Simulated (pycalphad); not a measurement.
Computed with pycalphad from the COST 507 light-alloy database (1999), at 1 atm. These are 1990s assessments: newer ones move some temperatures and phases. Phase fractions are per mole of atoms. Diffusion is slow at the low end, where real alloys seldom reach equilibrium.

Problem. Give the equilibrium state of Zn-20.35Cu (at.%) at 617 °C.

Solution. bcc, fraction 0.702, with 23.5 Cu at.%; liquid, fraction 0.298, with 12.9 Cu at.%.

Problem. Give the equilibrium state of Zn-20.35Cu (at.%) at 137 °C.

Solution. hcp, fraction 0.968, with 19.9 Cu at.%; CUZN_GAMMA, fraction 0.032, with 34.7 Cu at.%.

Database names, with the compositions (at.%) that they take in these runs: CUZN_GAMMA: Zn 65 Cu 34. In Cu-Zn the hcp model also describes the ε phase near CuZn₄.
